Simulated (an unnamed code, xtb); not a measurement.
Energy landscape of Be₃ (cation, charge +1), lowest doublet found (which spin is the ground state isn't settled by this scan): linear chain of 3 equally spaced Be atoms, symmetric stretch. Scanned: Be-Be spacing.

Methods: CCSD/cc-pVTZ = CCSD on UHF/cc-pVTZ, frozen core (unnamed code); GFN1-xTB (xtb); UHF/cc-pVTZ (unnamed code).

Energies in eV, each method relative to its own lowest point.

| r / Å | CCSD/cc-pVTZ | GFN1-xTB | UHF/cc-pVTZ |
|---|---|---|---|
| 2.05 | — | — | 0.273 |
| 2.20 | — | — | [?] |
| 2.35 | 0.000 | 0.000 | 0.000 |
| 2.53 | 0.235 | 0.227 | 0.163 |
| 2.75 | [?] | 0.523 | 0.494 |
| 3.01 | 1.096 | 0.840 | 0.940 |
| 3.30 | 1.566 | 1.107 | 1.417 |
| 3.74 | 2.121 | 1.362 | 2.020 |
| 4.18 | 2.506 | [?] | 2.461 |
| 4.84 | 2.849 | [?] | 2.856 |
| 5.50 | 3.015 | [?] | 3.033 |
| 6.38 | 3.104 | — | 3.121 |
| 7.48 | 3.138 | — | 3.158 |

Question: Fill in the missing entries.

Answer: 
- 2.20, UHF/cc-pVTZ: 0.016
- 2.75, CCSD/cc-pVTZ: 0.622
- 4.18, GFN1-xTB: 1.500
- 4.84, GFN1-xTB: 1.577
- 5.50, GFN1-xTB: 1.570

Dashes: no converged value, or the column stops at the first point that the program doubted or that broke a chosen test of continuity, which isn't proof of a fault.

The scan ran from 1.54 to 7.48; beyond the range shown the relaxed coordinates jump or full CI changes its symmetry label. The unrestricted determinant behind CCSD/cc-pVTZ, UHF/cc-pVTZ is spin-contaminated on part of the scan (<S²> up to 1.3, against 0.75 for the pure state). The T1 diagnostic of CCSD/cc-pVTZ reaches 0.13.
